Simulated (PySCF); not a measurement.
Bonds broken one at a time in the series Ga F-SiH3. Isolated molecules, 0 K electronic values unless said otherwise. Strings in code marks are SMILES.

The numbers are results of B3LYP-D3(BJ)/def2-TZVP in PySCF, not measurements. B3LYP has the VWN-RPA correlation part, as in Gaussian. 

| species | dipole moment (D) |
|---|---|
| whole molecule (`[F][Ga]([F])[F]`) | 0.00 |
| radical fragment (`[F]`) | 0.00 |
| radical fragment (`[F][Ga][F]`) | 2.49 |
| whole molecule (`[F][Ga]([F])[SiH3]`) | 3.78 |
| radical fragment (`[Ga]([SiH3])[F]`) | 2.50 |
| radical fragment (`[SiH3]`) | 0.08 |
| whole molecule (`[F][Ga]([SiH3])[SiH3]`) | 2.20 |
| radical fragment (`[Ga]([SiH3])[SiH3]`) | 0.51 |
| whole molecule (`[Ga]([SiH3])([SiH3])[SiH3]`) | 0.08 |
